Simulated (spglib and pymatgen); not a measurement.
Simulated powder pattern, Cu Kα1, λ = 1.54056 Å (kinematic, ideal powder, no thermal factors, no anomalous dispersion; the 14 strongest lines at most, above 1 %, up to 2θ = 90°):

```
2θ (°)  I/Imax (%)
------  ----------
19.04           26
27.05           15
33.29          100
38.63           56
43.41           13
47.80          7.1
55.78           38
59.49          6.3
63.07          3.2
66.53           42
69.91           13
76.46          3.8
82.84          6.2
85.99          3.7
```

Pick the candidate that matches the pattern.
A) Dy3AlN, Pm-3m (No. 221), a = b = c = 4.7509 Å, α = β = γ = 90.00°
B) Tm(AlGe)2, P-3m1 (No. 164), a = b = 4.2202 Å, c = 6.5233 Å, α = β = 90.00°, γ = 120.00°
C) Tm2AlSi2, Immm (No. 71), a = 4.0439 Å, b = 5.6095 Å, c = 8.5437 Å, α = β = γ = 90.00°
D) Tm3AlN, Pm-3m (No. 221), a = b = c = 4.6574 Å, α = β = γ = 90.00°

D, Tm3AlN, Pm-3m (No. 221), a = b = c = 4.6574 Å, α = β = γ = 90.00°

Other candidates: Dy3AlN, DFT-relaxed, Materials Project mp-1017557; Tm2AlSi2, DFT-relaxed, Materials Project mp-10530; Tm(AlGe)2, DFT-relaxed, Materials Project mp-1206602.

The structure is the DFT-relaxed one (GGA, GGA+U or r2SCAN) of Materials Project entry mp-1018641. (spglib and pymatgen; tolerance 0.01 Å.)
